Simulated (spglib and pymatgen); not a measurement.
A powder of NaTeH$_{6}$O$_{6}$F is trigonal.

Simulated powder pattern, Fe Kα, λ = 1.93735 Å (kinematic, ideal powder, no thermal factors, no anomalous dispersion; the 18 strongest lines at most, above 1 %, up to 2θ = 90°):

| 2θ (°) | I/Imax (%) |
|---|---|
| 22.71 | 93 |
| 24.91 | 31 |
| 26.94 | 100 |
| 37.01 | 31 |
| 39.87 | 16 |
| 45.13 | 52 |
| 46.37 | 23 |
| 47.59 | 15 |
| 58.70 | 7.1 |
| 60.76 | 16 |
| 61.77 | 16 |
| 64.76 | 24 |
| 66.70 | 15 |
| 68.63 | 12 |
| 72.39 | 11 |
| 74.25 | 18 |
| 85.10 | 8.7 |
| 88.66 | 10 |

Problem. Assign Miller indices and find the cell.

Solution. Centring R, a = b = 6.1034 Å, c = 13.4756 Å, α = β = 90.00°, γ = 120.00°. Lines: 22.71° (1 0 -1 1), 24.91° (0003), 26.94° (0 1 -1 2), 37.01° (1 1 -2 0), 39.87° (1 0 -1 4), 45.13° (2 -1 -1 3)+(1 1 -2 3), 46.37° (2 0 -2 2), 47.59° (0 1 -1 5), 58.70° (3 -1 -2 1)+(2 1 -3 1), 60.76° (3 -2 -1 2)+(1 2 -3 2), 61.77° (2 0 -2 5), 64.76° (2 -1 -1 6)+(1 1 -2 6), 66.70° (3 0 -3 0), 68.63° (3 -1 -2 4)+(2 1 -3 4), 72.39° (3 0 -3 3)+(0 3 -3 3), 74.25° (3 -2 -1 5)+(1 2 -3 5), 85.10° (3 1 -4 2)+(4 -1 -3 2), 88.66° (2 1 -3 7)+(3 -1 -2 7). The structure behind the pattern has space group R3, hexagonal axes (No. 146); the lines alone need not fix it.

Structure: Materials Project mp-633158, relaxed with DFT. By spglib and pymatgen, symprec 0.01 Å.
